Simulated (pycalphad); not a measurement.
Freezing of Al-Fe alloys with rising Fe

All values are pycalphad results on the COST 507 light-alloy database (1999) (1 atm), not direct measurements. The database dates from 1999; later assessments differ in places, in temperatures and in the compounds included. Amounts are mole fractions of atoms.

Scheil-Gulliver runs (no diffusion in the solid, steps of 4 K) beside full equilibrium.

```tsv
alloy	liquidus (K)	Scheil, half solid (K)	Scheil, 80 % solid (K)	Scheil, invariant end (K)	liquid left at that end	equilibrium solidus (K)
Al-3.595Fe (wt.%)	1005	at the invariant end	at the invariant end	927	0.96	927
Al-10.42Fe (wt.%)	?	at the invariant end	at the invariant end	927	?	927
Al-13.66Fe (wt.%)	1227	at the invariant end	at the invariant end	927	0.73	927
```

### Question
Fill in the missing entries.

### Answer

- Al-10.42Fe (wt.%), liquidus (K): 1173
- Al-10.42Fe (wt.%), liquid left at that end: 0.81
